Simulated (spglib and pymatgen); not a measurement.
Space group P4/mnc (No. 128); a = 6.248 Å, b = 6.248 Å, c = 14.599 Å, α = 90.00°, β = 90.00°, γ = 90.00°

```tsv
atom	site	symmetry	x	y	z
Al	4e	4..	0.0000	0.0000	0.1317
Al	8g	..2	0.3437	0.1563	0.2500
Al	16i	1	0.2040	0.4129	0.1000
Co	4e	4..	0.0000	0.0000	0.2986
Cu	8h	m..	0.2727	0.0901	0.0000
```

Task: Expand the sites to the full conventional cell.

Result: 40 atoms, in fractional coordinates:

```tsv
atom	x	y	z
Al	0.0000	0.0000	0.1317
Al	0.0000	0.0000	0.8683
Al	0.5000	0.5000	0.3683
Al	0.5000	0.5000	0.6317
Al	0.1563	0.6563	0.2500
Al	0.1563	0.6563	0.7500
Al	0.3437	0.1563	0.2500
Al	0.3437	0.1563	0.7500
Al	0.6563	0.8437	0.2500
Al	0.6563	0.8437	0.7500
Al	0.8437	0.3437	0.2500
Al	0.8437	0.3437	0.7500
Al	0.0871	0.2960	0.4000
Al	0.0871	0.2960	0.6000
Al	0.2040	0.4129	0.1000
Al	0.2040	0.4129	0.9000
Al	0.2960	0.9129	0.4000
Al	0.2960	0.9129	0.6000
Al	0.4129	0.7960	0.1000
Al	0.4129	0.7960	0.9000
Al	0.5871	0.2040	0.1000
Al	0.5871	0.2040	0.9000
Al	0.7040	0.0871	0.4000
Al	0.7040	0.0871	0.6000
Al	0.7960	0.5871	0.1000
Al	0.7960	0.5871	0.9000
Al	0.9129	0.7040	0.4000
Al	0.9129	0.7040	0.6000
Co	0.0000	0.0000	0.2986
Co	0.0000	0.0000	0.7014
Co	0.5000	0.5000	0.2014
Co	0.5000	0.5000	0.7986
Cu	0.0901	0.7273	0.0000
Cu	0.2273	0.5901	0.5000
Cu	0.2727	0.0901	0.0000
Cu	0.4099	0.2273	0.5000
Cu	0.5901	0.7727	0.5000
Cu	0.7273	0.9099	0.0000
Cu	0.7727	0.4099	0.5000
Cu	0.9099	0.2727	0.0000
```

The structure is the DFT-relaxed one (GGA, GGA+U or r2SCAN) of Materials Project entry mp-17856. Worked out with spglib and pymatgen to 0.01 Å.
